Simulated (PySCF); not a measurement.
Al2(mu-Cl)2(H)4 (Al2Cl2H4), SMILES [AlH2][Cl].[AlH2][Cl] (of the two monomers; the molecule is their bridged dimer), neutral, multiplicity 1.

The structure is a stationary point at PBE0-D3(BJ)/def2-SVP. The isomer is the one that the SMILES or the coordinates give; other isomers of the formula were not compared.

Two levels are set side by side: PBE/def2-TZVP (PySCF) and M06-2X/def2-TZVP (PySCF). Same geometry, gas phase. Differences are taken from unrounded values.

| quantity | PBE |
|---|---|
| orbital gap (eV) | 5.39 |
| highest occupied level (eV) | -7.13 |
| lowest empty level (eV) | -1.74 |
| mean polarisability (bohr³) | 79.7 |

**Question.** These are the PBE values. What does M06-2X give? (Estimate from the structure and the level; the computed values follow.)

**Answer.** 
| quantity | M06-2X | PBE minus M06-2X |
|---|---|---|
| orbital gap (eV) | 9.29 | -3.90 |
| highest occupied level (eV) | -9.59 | 2.46 |
| lowest empty level (eV) | -0.30 | -1.44 |
| mean polarisability (bohr³) | 76.4 | 3.3 |

PBE's occupied levels lie high since its potential decays too fast outside the molecule; exact exchange lowers them and widens the gap. Loosely held outer electrons make PBE densities more polarisable. Differences between two approximate levels are no errors against the true value.

Rough cost on one machine, each run with all the roots and properties that it gave: M06-2X against PBE about 3 times.
